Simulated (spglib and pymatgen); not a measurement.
Hg in I4₁/amd

Space group I4₁/amd, origin choice 1 (No. 141); a = b = 5.860 Å, c = 3.145 Å, α = β = γ = 90.00°

| atom | site | symmetry | x | y | z |
|---|---|---|---|---|---|
| Hg | 4a | -4m2 | 0.0000 | 0.0000 | 0.0000 |

In a 2×2×2 supercell of the conventional cell, repeated periodically, the Hg atom at (0.0000, 0.0000, 0.0000) of the first cell is removed; no atom relaxes.

Task: What space group results, and how do the sites split?

Result: Tetragonal, point group -42m (order 8, from 16), Pearson symbol tP31. (No energy is implied.) Sites in one of the equivalent settings:

Space group P-4m2 (No. 115); a = b = 11.7190 Å, c = 6.2902 Å, α = β = γ = 90.00°

| atom | site | symmetry | x | y | z |
|---|---|---|---|---|---|
| Hg | 4j | .m. | 0.0000 | 0.2500 | 0.1250 |
| Hg | 4j | .m. | 0.2500 | 0.0000 | 0.3750 |
| Hg | 4k | .m. | 0.5000 | 0.2500 | 0.1250 |
| Hg | 4k | .m. | 0.2500 | 0.5000 | 0.3750 |
| Hg | 1d | -4m2 | 0.0000 | 0.0000 | 0.5000 |
| Hg | 2g | 2mm. | 0.0000 | 0.5000 | 0.0000 |
| Hg | 2g | 2mm. | 0.0000 | 0.5000 | 0.5000 |
| Hg | 1b | -4m2 | 0.5000 | 0.5000 | 0.0000 |
| Hg | 1c | -4m2 | 0.5000 | 0.5000 | 0.5000 |
| Hg | 8l | 1 | 0.2500 | 0.2500 | 0.2500 |

Coordinates from mp-1184591 of the Materials Project (computed, not measured). Analysis: spglib and pymatgen, 0.01 Å.
